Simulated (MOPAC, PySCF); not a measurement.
Isomers of CH7B2N. Isolated molecules, 0 K electronic values unless said otherwise. One relaxed conformer stands for each flexible species; it need not be the lowest. Strings in code marks are SMILES.

Quantity: electronic energy of isomers of CH7B2N relative to `BNBC` (B–N–B–C torsion 180°), in eV. Semi-empirical values (MOPAC) are differences of heats of formation.

Level 1: B3LYP/6-311+G** // B3LYP-D3(BJ)/def2-TZVP (PySCF)
Level 2: PBE/6-31G* // B3LYP-D3(BJ)/def2-TZVP (PySCF)
Level 3: HF/6-31G* // B3LYP-D3(BJ)/def2-TZVP (PySCF)
Level 4: PM7 // B3LYP-D3(BJ)/def2-TZVP (MOPAC)

```tsv
species	level 2	level 3	level 4
`BCBN`	1.03	1.18	0.89
`BBNC`	2.02	2.18	1.68
`BC(B)N`	3.24	3.51	3.13
`BBCN`	3.60	3.78	3.11
`BB(C)N`	1.50	1.63	1.21
```

Task: What does level 1 give for each, and how far do the other levels lie from it on average?

Result: 
- `BCBN`: 0.97
- `BBNC`: 2.11
- `BC(B)N`: 3.28
- `BBCN`: 3.61
- `BB(C)N`: 1.41
Mean absolute difference from level 1, which has limits of its own, over these rows (drawn at random from the members that have all these levels): level 2 0.059 eV, level 3 0.178 eV, level 4 0.274 eV.
